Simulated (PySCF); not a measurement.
AlF, SMILES [F][Al] (connectivity only; charge and spin as stated), neutral, multiplicity 1. Geometry: PBE-D3(BJ)/def2-TZVPD.

Method: PBE-D3(BJ)/def2-TZVPD (PySCF).

Harmonic wavenumbers (cm⁻¹): 742. Rotational constants (GHz): 15.94 (linear); symmetry number 1.

**Question.** Work out the zero-point energy and the ideal-gas rigid-rotor harmonic-oscillator thermochemistry at 298.15 K and 1 atm.

**Answer.** ZPE = ½ Σ hcν = ½ × 742 cm⁻¹ = 1.06 kcal/mol. H − E(el) = 3.20 kcal/mol. Entropy in cal/(mol K): translation 37.40, rotation 13.84, vibration 0.26, total 51.50. G − E(el) = -12.16 kcal/mol. Cp = 7.71 cal/(mol K).
